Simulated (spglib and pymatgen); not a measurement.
```cif
data_Hf3N6Ti3
_chemical_formula_sum 'Hf3 Ti3 N6'
_space_group_name_H-M_alt 'R-3m :H'
_space_group_IT_number 166
_space_group_name_Hall '-R 3 2"'
_cell_length_a 3.11836
_cell_length_b 3.11836
_cell_length_c 15.09246
_cell_angle_alpha 90.000
_cell_angle_beta 90.000
_cell_angle_gamma 120.000
loop_
_atom_site_label
_atom_site_type_symbol
_atom_site_symmetry_multiplicity
_atom_site_Wyckoff_symbol
_atom_site_fract_x
_atom_site_fract_y
_atom_site_fract_z
_atom_site_occupancy
Hf1 Hf 3 a 0.00000 0.00000 0.00000 1
Ti1 Ti 3 b 0.00000 0.00000 0.50000 1
N1 N 6 c 0.00000 0.00000 0.24811 1
```

Task: Which lines does a powder of this crystal give with Cu Kα1 radiation (λ = 1.54056 Å)?

Result: Simulated powder pattern, Cu Kα1, λ = 1.54056 Å (kinematic, ideal powder, no thermal factors, no anomalous dispersion; the 30 strongest lines at most, above 1 %, up to 2θ = 90°):

```
2θ (°)  d (Å)  I/Imax (%)          hkl
------  -----  ----------  -----------
17.61   5.031          68       (0003)
33.69   2.658          47   (1 0 -1 1)
35.27   2.543          95   (0 1 -1 2)
35.66   2.515          31       (0006)
41.07   2.196         100   (1 0 -1 4)
45.00   2.013          23   (0 1 -1 5)
54.41   1.685          13   (1 0 -1 7)
54.69   1.677         4.5       (0009)
59.21   1.559          33   (1 1 -2 0)
59.74   1.547          32   (0 1 -1 8)
62.29   1.489          18   (1 1 -2 3)
69.88   1.345         6.5   (0 2 -2 1)
70.83   1.329          13   (2 0 -2 2)
71.08   1.325          27   (1 1 -2 6)
71.56   1.317          13  (1 0 -1 10)
74.59   1.271          16   (0 2 -2 4)
75.53   1.258         5.2   (0 0 0 12)
77.35   1.233         5.1   (2 0 -2 5)
78.06   1.223         4.7  (0 1 -1 11)
84.61   1.144         4.0   (0 2 -2 7)
84.84   1.142         8.3   (1 1 -2 9)
89.10   1.098          11   (2 0 -2 8)
```

Coordinates from mp-1224286 of the Materials Project (computed, not measured). Analysis: spglib and pymatgen, 0.01 Å.
